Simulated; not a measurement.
The lowest singlet and triplet of AlF (SMILES [F][Al]); geometries from B3LYP-D3(BJ)/def2-TZVP, each state relaxed from the structure named, with no frequency check.
Singlet (charge 0, multiplicity 1):
```xyz
2

F      0.0000     0.0000    -0.9878
Al     0.0000     0.0000     0.6838
```
Triplet (charge 0, multiplicity 3):
```xyz
2

F      0.0000     0.0000    -0.9844
Al     0.0000     0.0000     0.6815
```

A positive gap puts the triplet lower; no zero-point energy. R- takes a restricted singlet. U- takes an unrestricted singlet (broken symmetry where lower, unprojected). The triplet is unrestricted in single-reference levels. Active spaces average the two states.

Correlated levels freeze the cores.

The values were computed with Gaussian orbitals.

```
level                                       gap E(singlet) − E(triplet), adiabatic (eV)
------------------------------------------  -------------------------------------------
U-HF/cc-pV(D+d)Z                                                                 -2.457
U-HF/cc-pV(Q+d)Z                                                                 -2.329
R-PBE0/def2-TZVPP                                                                -3.134
R-MP2/cc-pV(T+d)Z                                                            (withheld)
R-SCS-MP2/cc-pV(D+d)Z                                                            -3.228
U-SCS-MP2/cc-pV(D+d)Z                                                            -3.228
R-CCSD(T)/cc-pV(D+d)Z                                                            -3.349
R-CCSDT(Q)/cc-pV(D+d)Z                                                           -3.350
FIC-MRCISD+Q on SA-CASSCF(2,3)/cc-pV(Q+d)Z                                       -3.259
```

Q: Some entries are withheld; supply them.

A: 
- R-MP2/cc-pV(T+d)Z, gap E(singlet) − E(triplet), adiabatic (eV): -3.067
